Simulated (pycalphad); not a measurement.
Source of the numbers: pycalphad with the COST 507 light-alloy database (1999); pressure 1 atm. The database dates from 1999; later assessments differ in places, in temperatures and in the compounds included.

How does the equilibrium phase assembly of Cu-36.68Al (wt.%) change on cooling from 1777 °C to 257 °C?


```tsv
T (°C)	phases above	phases below
739.6	liquid	ALCU_EPSILON + liquid
624.9	ALCU_EPSILON + liquid	ALCU_ETA + liquid
595.9	ALCU_ETA + liquid	ALCU_ETA + ALCU_THETA
```
Changes were sought between steps of 40 K, so a narrower field can be missed.

Database names, with the compositions (at.%) that they take in these runs: ALCU_EPSILON: Cu 54-56 Al 44-46; ALCU_ETA: Cu 50 Al 49; ALCU_THETA: Al 67 Cu 33.
